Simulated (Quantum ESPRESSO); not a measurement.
Output of a Quantum ESPRESSO run (abridged):

```
     Message from routine setup:
     using ibrav=0 with symmetry is DISCOURAGED, use correct ibrav instead
     G-vector sticks info
     --------------------
     sticks:   dense  smooth     PW     G-vecs:    dense   smooth      PW
     Sum        1159     583    163                62835    22239    3589

     bravais-lattice index     =            0
     lattice parameter (alat)  =       6.4801  a.u.
     unit-cell volume          =     464.9159 (a.u.)^3
     number of atoms/cell      =            4
     number of atomic types    =            2
     number of electrons       =        36.00
     number of Kohn-Sham states=           22
     kinetic-energy cutoff     =      50.0000  Ry
     charge density cutoff     =     400.0000  Ry
     scf convergence threshold =      1.0E-10
     mixing beta               =       0.5000
     number of iterations used =            8  plain     mixing
     Exchange-correlation= SLA  PZ   NOGX NOGC
                           (   1   1   0   0   0   0   0)

     crystal axes: (cart. coord. in units of alat)
               a(1) = (   1.000000   0.000000   0.000000 )
               a(2) = (  -0.500000   0.866025   0.000000 )
               a(3) = (   0.000000   0.000000   1.972839 )

     reciprocal axes: (cart. coord. in units 2 pi/alat)
               b(1) = (  1.000000  0.577350 -0.000000 )
               b(2) = (  0.000000  1.154701  0.000000 )
               b(3) = (  0.000000 -0.000000  0.506884 )

     ./ti_lda_v1.4.uspp.F.UPF
     Pseudo is Ultrasoft + core correction, Zval = 12.0
     Using radial grid of  851 points,  6 beta functions with:
     Q(r) pseudized with  6 coefficients,  rinner =    1.000   1.000   1.000
                                                       1.000   1.000

     ./se_lda_v1.uspp.F.UPF
     Pseudo is Ultrasoft + core correction, Zval =  6.0
     Using radial grid of  877 points,  6 beta functions with:
   [... lines left out ...]
         3        Se     tau(   3) = (  -0.0000000   0.5773503   0.4932097  )
         4        Se     tau(   4) = (   0.5000000   0.2886751   1.4796291  )

   Crystallographic axes

     site n.     atom                  positions (cryst. coord.)
         1        Ti     tau(   1) = (  0.0000000  0.0000000  0.0000000  )
         2        Ti     tau(   2) = (  0.0000000  0.0000000  0.5000000  )
         3        Se     tau(   3) = (  0.3333333  0.6666667  0.2500000  )
         4        Se     tau(   4) = (  0.6666667  0.3333333  0.7500000  )

     number of k points=    30  Marzari-Vanderbilt smearing, width (Ry)=  0.0037
                       cart. coord. in units 2pi/alat
        k(    1) = (   0.0000000   0.0000000   0.0000000), wk =   0.0078125
        k(    2) = (   0.0000000   0.0000000   0.1267209), wk =   0.0156250
        k(    3) = (   0.0000000   0.0000000  -0.2534419), wk =   0.0078125
   [... 27 lines left out ...]

     Dense  grid:    62835 G-vectors     FFT dimensions: (  45,  45,  90)

     Smooth grid:    22239 G-vectors     FFT dimensions: (  30,  30,  60)

     Initial potential from superposition of free atoms

     starting charge      33.9998, renormalised to      36.0000

     negative rho (up, down):  9.662E-04 0.000E+00
     Self-consistent Calculation

     iteration #  1     ecut=    50.00 Ry     beta= 0.50
     Davidson diagonalization with overlap

---- Real-time Memory Report at c_bands before calling an iterative solver
           244 MiB given to the printing process from OS
            69 MiB allocation reported by mallinfo(arena+hblkhd)
------------------
     ethr =  1.00E-02,  avg # of iterations =  3.1

     Threshold (ethr) on eigenvalues was too large:
     Diagonalizing with lowered threshold

     Davidson diagonalization with overlap

---- Real-time Memory Report at c_bands before calling an iterative solver
           280 MiB given to the printing process from OS
            86 MiB allocation reported by mallinfo(arena+hblkhd)
------------------
     ethr =  8.52E-04,  avg # of iterations =  1.4

     negative rho (up, down):  9.006E-04 0.000E+00

     total energy              =    -325.11150037 Ry
     estimated scf accuracy    <       0.32116469 Ry

     iteration #  2     ecut=    50.00 Ry     beta= 0.50
     Davidson diagonalization with overlap

   [... lines left out ...]
     estimated scf accuracy    <       0.00334309 Ry

   [... 6 blocks of this kind left out ...]

     iteration # 10     ecut=    50.00 Ry     beta= 0.50
     Davidson diagonalization with overlap

---- Real-time Memory Report at c_bands before calling an iterative solver
           287 MiB given to the printing process from OS
            94 MiB allocation reported by mallinfo(arena+hblkhd)
------------------
     ethr =  1.56E-10,  avg # of iterations =  3.8

     negative rho (up, down):  6.165E-04 0.000E+00

     total energy              =    -325.21574109 Ry
     estimated scf accuracy    <          9.2E-10 Ry

     iteration # 11     ecut=    50.00 Ry     beta= 0.50
     Davidson diagonalization with overlap

---- Real-time Memory Report at c_bands before calling an iterative solver
           287 MiB given to the printing process from OS
            94 MiB allocation reported by mallinfo(arena+hblkhd)
------------------
     ethr =  2.54E-12,  avg # of iterations =  9.3

     negative rho (up, down):  6.165E-04 0.000E+00
     End of self-consistent calculation

          k = 0.0000 0.0000 0.0000 (  2783 PWs)   bands (ev):

   -44.3475 -44.3395 -21.0574 -20.9370 -20.8770 -20.8770 -20.8667 -20.8667
    -3.2452  -2.1878   4.9546   9.1575   9.1575   9.4966  10.4857  11.4542
    11.4542  12.1958  12.1958  12.4156  12.4156  13.4709

     occupation numbers
     1.0000   1.0000   1.0000   1.0000   1.0000   1.0000   1.0000   1.0000
     1.0000   1.0000   1.0000   1.0000   1.0000   1.0000   1.0000   1.0000
     1.0000   1.0000   1.0000   0.4301   0.4301   0.0000

          k = 0.0000 0.0000 0.1267 (  2807 PWs)   bands (ev):

   -44.3463 -44.3407 -21.0400 -20.9548 -20.8755 -20.8755 -20.8682 -20.8682
    -3.1142  -2.3737   5.4239   8.2549   9.3352   9.3352  10.6759  10.6759
    11.3804  12.5174  12.5174  12.8564  12.8564  13.3338

     occupation numbers
     1.0000   1.0000   1.0000   1.0000   1.0000   1.0000   1.0000   1.0000
     1.0000   1.0000   1.0000   1.0000   1.0000   1.0000   1.0000   1.0000
     1.0000   0.0003   0.0003   0.0000   0.0000   0.0000

   [... 28 blocks of this kind left out ...]

     the Fermi energy is    12.4177 ev

!    total energy              =    -325.21574109 Ry
     estimated scf accuracy    <          1.2E-11 Ry
     smearing contrib. (-TS)   =      -0.00011539 Ry
     internal energy E=F+TS    =    -325.21562570 Ry

     The total energy is F=E-TS. E is the sum of the following terms:
     one-electron contribution =     -89.67478668 Ry
     hartree contribution      =      60.05774746 Ry
     xc contribution           =     -94.70805176 Ry
     ewald contribution        =    -200.89053472 Ry

     convergence has been achieved in  11 iterations

     negative rho (up, down):  6.165E-04 0.000E+00

     Forces acting on atoms (cartesian axes, Ry/au):

     atom    1 type  1   force =     0.00000000    0.00000000    0.00000000
   [... zero for the other atoms too ...]

     Total force =     0.000000     Total SCF correction =     0.000000

     negative rho (up, down):  6.165E-04 0.000E+00
          total   stress  (Ry/bohr**3)                   (kbar)     P=      -79.07
  -0.00053492  -0.00000000   0.00000000          -78.69       -0.00        0.00
  -0.00000000  -0.00053492   0.00000000           -0.00      -78.69        0.00
   0.00000000   0.00000000  -0.00054257            0.00        0.00      -79.82

   JOB DONE.
```

Problem. Write an input that gives this output.

Solution. Other spellings and defaults could give the same log, and not every line can be read from it. The input that was run (DFT, LDA (PZ), plane waves, GBRV 1.5 ultrasoft (LDA) pseudopotentials):

```fortran
&control
  calculation = 'scf',
  outdir = './out',
  pseudo_dir = './',
  verbosity = 'high',
  tprnfor = .true.,
  tstress = .true.,
/
&system
  ibrav = 0,
  nat = 4,
  ntyp = 2,
  ecutwfc = 50,
  ecutrho = 400,
  occupations = 'smearing',
  smearing = 'marzari-vanderbilt',
  degauss = 0.0036749,
/
&electrons
  conv_thr = 1.0d-10,
  mixing_beta = 0.5,
/
ATOMIC_SPECIES
Ti    47.8670  ti_lda_v1.4.uspp.F.UPF
Se    78.9710  se_lda_v1.uspp.F.UPF
ATOMIC_POSITIONS crystal
Ti    0.0000000000    0.0000000000    0.0000000000
Ti    0.0000000000    0.0000000000    0.5000000000
Se    0.3333333333    0.6666666667    0.2500000000
Se    0.6666666667    0.3333333333    0.7500000000
K_POINTS automatic
8 8 4  0 0 0
CELL_PARAMETERS angstrom
   3.4291397961     0.0000000000     0.0000000000
  -1.7145698981     2.9697221766     0.0000000000
   0.0000000000     0.0000000000     6.7651400000
```

The starting cell comes from a database of computed structures (which also holds hypothetical and non-ambient phases and stackings), without a prior relaxation at this level. Spin polarisation is off, so a magnetic state, if there is one, cannot be reached. With a pressure of about -8 GPa the cell is away from its equilibrium volume at this level.
